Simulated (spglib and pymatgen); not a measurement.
Simulated powder pattern, Cu Kα, λ = 1.54184 Å (kinematic, ideal powder, no thermal factors, no anomalous dispersion; the 14 strongest lines at most, above 1 %, up to 2θ = 90°):

| 2θ (°) | I/Imax (%) |
|---|---|
| 45.08 | 25 |
| 45.11 | 100 |
| 45.41 | 24 |
| 65.48 | 7.3 |
| 65.91 | 14 |
| 83.04 | 7.0 |
| 83.22 | 14 |
| 83.28 | 7.0 |
| 83.70 | 14 |

Question: Pick the candidate that matches the pattern.
(A) V3Fe, Fm-3m (No. 225), a = b = c = 5.7981 Å, α = β = γ = 90.00°
(B) FeB, I4₁/amd, origin choice 1 (No. 141), a = b = 2.9175 Å, c = 15.3335 Å, α = β = γ = 90.00°
(C) CrFe4, Fmmm (No. 69), a = 2.8508 Å, b = 3.9943 Å, c = 20.1113 Å, α = β = γ = 90.00°
(D) FeNi3, I4/mmm (No. 139), a = b = 3.5340 Å, c = 7.0792 Å, α = β = γ = 90.00°

Answer: C, CrFe4, Fmmm (No. 69), a = 2.8508 Å, b = 3.9943 Å, c = 20.1113 Å, α = β = γ = 90.00°

Other candidates: FeNi3, DFT-relaxed, Materials Project mp-1007855; V3Fe, DFT-relaxed, Materials Project mp-1187697; FeB, DFT-relaxed, Materials Project mp-1080525.

Structure: Materials Project mp-1226230, relaxed with DFT. By spglib and pymatgen, symprec 0.01 Å.
